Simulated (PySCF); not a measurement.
Gas-phase reaction: 2 SiOCl₂ ⇌ Si₂O₂ + 2 Cl₂

Energies from PySCF, thermal terms from the rigid-rotor harmonic-oscillator model, ideal gas at 1 bar. † marks an energy on the PBE0/def2-TZVP geometry and frequencies. MP2 freezes the core. All species are closed-shell singlets. SiOCl₂, Si₂O₂: computed as isolated molecules; such fragments, hydroxides, amides, oligomers or adducts are transient or little studied in the gas. MP2 isn't extrapolated to the basis-set limit.

ωB97X-V/def2-TZVP† gives ΔH°(298 K) = 500 kJ.

What do PBE/def2-TZVP†, PBE0/def2-QZVP†, MP2/def2-SVP† give?

PBE/def2-TZVP†: 495 kJ; PBE0/def2-QZVP†: 495 kJ; MP2/def2-SVP†: 571 kJ. For scale, ΔH°(298 K) is 500 kJ at this level, 477 kJ at ωB97M-V/def2-TZVP†, and runs from 467 to 632 kJ over the 20 levels computed.
